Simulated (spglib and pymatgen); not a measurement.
Simulated powder pattern, Co Kα, λ = 1.79026 Å (kinematic, ideal powder, no thermal factors, no anomalous dispersion; the 14 strongest lines at most, above 1 %, up to 2θ = 90°):

```tsv
2θ (°)	I/Imax (%)
26.29	23
28.68	25
30.02	100
39.30	16
46.40	21
51.64	23
55.46	24
56.25	18
62.38	4.3
71.93	8.6
75.81	15
78.52	9.1
81.19	4.2
82.54	6.1
```

**Question.** Pick the candidate that matches the pattern.
(A) SrMg2, R-3m, hexagonal axes (No. 166), a = b = 6.3583 Å, c = 16.1324 Å, α = β = 90.00°, γ = 120.00°
(B) SrCa3, I4/mmm (No. 139), a = b = 5.7321 Å, c = 11.3279 Å, α = β = γ = 90.00°
(C) Ba3Sr, P6₃/mmc (No. 194), a = b = 9.0895 Å, c = 7.2286 Å, α = β = 90.00°, γ = 120.00°
(D) BaH2, P6₃/mmc (No. 194), a = b = 4.4620 Å, c = 6.0553 Å, α = β = 90.00°, γ = 120.00°

**Answer.** C, Ba3Sr, P6₃/mmc (No. 194), a = b = 9.0895 Å, c = 7.2286 Å, α = β = 90.00°, γ = 120.00°

Other candidates: BaH2, DFT-relaxed, Materials Project mp-1182102; SrMg2, DFT-relaxed, Materials Project mp-1094310; SrCa3, DFT-relaxed, Materials Project mp-1187169.

Structure: Materials Project mp-1183369, relaxed with DFT. Analysis: spglib and pymatgen, 0.01 Å.
